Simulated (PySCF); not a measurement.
B(AsH2)(OMe)2 (C2H8AsBO2), SMILES COB([AsH2])OC. Atoms are numbered in the order given.

```xyz
14

B     -0.1050    -0.5469    -0.0882
As     0.6257     1.2601     0.5751
H      0.9284     0.7322     1.9657
H     -0.7386     1.8050     0.9787
O     -1.0862    -0.6668    -1.0250
C     -1.7749     0.4374    -1.5743
H     -1.0833     1.2461    -1.8689
H     -2.3137     0.0950    -2.4695
H     -2.5079     0.8445    -0.8572
O      0.5071    -1.6677     0.3654
C      0.1287    -2.9438    -0.1315
H      0.2359    -2.9933    -1.2273
H      0.7848    -3.6927     0.3332
H     -0.9195    -3.1729     0.1209
```

Geometry optimised at r2SCAN-D4/def2-SVP. Other conformers were not sampled.

Computed with PBE0/def2-TZVP run with PySCF.

ESP charges are fitted to the potential on shells at 1.4 to 2.0 van der Waals radii. Atomic charges (e):

| atom | IAO | meta-Löwdin | Mulliken | ESP fit | Löwdin |
|---|---|---|---|---|---|
| B1 | 0.34 | 0.32 | 0.23 | 0.48 | -1.09 |
| As2 | 0.03 | -0.03 | -0.20 | ? | 0.36 |
| H3 | -0.01 | 0.01 | 0.06 | 0.05 | 0.01 |
| H4 | -0.03 | 0.00 | 0.05 | 0.03 | 0.00 |
| O5 | -0.40 | -0.38 | -0.25 | ? | 0.33 |
| C6 | -0.20 | -0.12 | -0.23 | -0.37 | -0.32 |
| H7 | 0.14 | 0.11 | 0.13 | ? | 0.11 |
| H8 | 0.16 | 0.13 | 0.14 | ? | 0.12 |
| H9 | 0.14 | 0.11 | 0.13 | ? | 0.11 |
| O10 | -0.40 | -0.38 | -0.24 | ? | 0.32 |
| C11 | -0.21 | -0.12 | -0.21 | -0.32 | -0.31 |
| H12 | 0.14 | 0.11 | 0.13 | ? | 0.12 |
| H13 | 0.16 | 0.13 | 0.14 | ? | 0.11 |
| H14 | 0.14 | 0.11 | 0.12 | ? | 0.11 |

Problem. What belongs in the gaps? (The exact figures need the calculation; the answer reports its results.)

Solution. 
- As2, ESP fit: -0.25
- O5, ESP fit: -0.22
- H7, ESP fit: 0.16
- H8, ESP fit: 0.16
- H9, ESP fit: 0.15
- O10, ESP fit: -0.27
- H12, ESP fit: 0.14
- H13, ESP fit: 0.16
- H14, ESP fit: 0.12

Computed Mayer and Wiberg (Löwdin basis) orders of the bonds:
```csv
bond,Mayer,Wiberg
B1–As2,1.07,1.41
As2–H3,0.96,0.94
As2–H4,0.95,0.94
B1–O5,1.26,1.85
O5–C6,0.94,1.41
C6–H7,0.97,0.92
C6–H8,0.97,0.93
C6–H9,0.97,0.93
B1–O10,1.33,1.88
O10–C11,0.92,1.38
C11–H12,0.97,0.93
C11–H13,0.97,0.94
C11–H14,0.97,0.93
```
